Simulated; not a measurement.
Rows from a G0W0 calculation on MoS2 (layers cut from the bulk crystal) (G0W0 on PBEsol, plane waves, PAW; 9×9×1 mesh, 235 empty bands, screening to 38 eV), in eV. Spin-orbit coupling is left out.

```csv
row,k,band,start,Σx,Σc at the solution,Vxc
A,"(0.111, 0.222, 0.000)",c2,-3.941,-14.008,-3.470,-18.509
B,Γ,v2,-5.435,-19.162,1.407,-18.218
C,Γ,v1,-5.071,-19.561,1.041,-19.093
D,Γ,c1,-3.177,-13.759,-3.604,-18.430
E,"(0.111, 0.222, 0.000)",v1,-6.686,-19.750,1.808,-18.429
F,"(0.111, 0.222, 0.000)",c1,-4.250,-13.780,-3.340,-18.105
```

Q: Work out each quasiparticle level and how far it moved.

The quasiparticle equation reads E = start + Σx + Σc(E) − Vxc.

```csv
row,E (eV),shift (eV)
A,-2.910,+1.031
B,-4.972,+0.463
C,-4.499,+0.572
D,-2.110,+1.067
E,-6.198,+0.487
F,-3.265,+0.985
```

The gap over the computed points goes from 0.82 eV to 1.23 eV.

Limits: not at the basis limit; coarse mesh for a sheet; no spin-orbit coupling.

The run (G0W0, PBEsol, MoS2, 9 atoms, k-mesh 9×9×1, cutoff 420 eV, 235 empty bands, screening cutoff 38 eV, contour deformation) took 96 s on 1 × NVIDIA H100 80GB HBM3 (shared by up to 6 runs) with 3 threads of AMD EPYC 7R13 (Zen 3), shared host.

[Paths, hosts, dates, memory and timing lines, banners, echoed tables and standing remarks are left out of the program output.]

[Logs are printed without paths, hosts, clocks, repeated set-up lines and the standing remarks that a program may print on its own settings, such as how far it seeks lower states.]

[Runs of the session that timed out or met a known fault of the program may be left out.]

[Cells called generated may have been cut or substituted from an entry of the Crystallography Open Database or the Materials Project.]

[Hosts, paths, dates, database ids (printed as entryN), source tags and the programs' standing remarks are cut or masked in the printed files.]
